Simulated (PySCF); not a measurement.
All values below come from PBE-D3(BJ)/def2-TZVP // PBE0-D3(BJ)/def2-SVP (PySCF). Gas-phase values, no solvent. One relaxed conformer stands for a flexible species; it need not be the lowest. Excitations are Tamm–Dancoff values on a coarser integration grid. The basis has no diffuse functions, so Rydberg states are missing or too high.

Reference species (SMILES): `C[O][Ge]([Br])([Br])[Br]` (C–O–Ge–Br torsion 60°) (neutral, multiplicity 1).

```
Item                     Result
----------------------  -------
S1 oscillator strength    0.003
S1–T1 gap (TDA)         0.21 eV
T1 excitation (TDA)     3.93 eV
HOMO–LUMO gap           4.03 eV
```

Changed species: `[O](C)[Ge]([O]C)([O]C)[O]C` (4 of 4 Br replaced by OCH3; the reference has 1 of 4 Br replaced by OCH3).

### Question
Predict the effect on the S1 oscillator strength, S1–T1 gap (TDA), T1 excitation (TDA) and HOMO–LUMO gap.

### Answer
the S1 oscillator strength stays essentially unchanged; the S1–T1 gap (TDA) rises by 0.10 eV, to 0.31 eV; the T1 excitation (TDA) rises by 1.54 eV, to 5.47 eV; the HOMO–LUMO gap rises by 1.59 eV, to 5.62 eV.
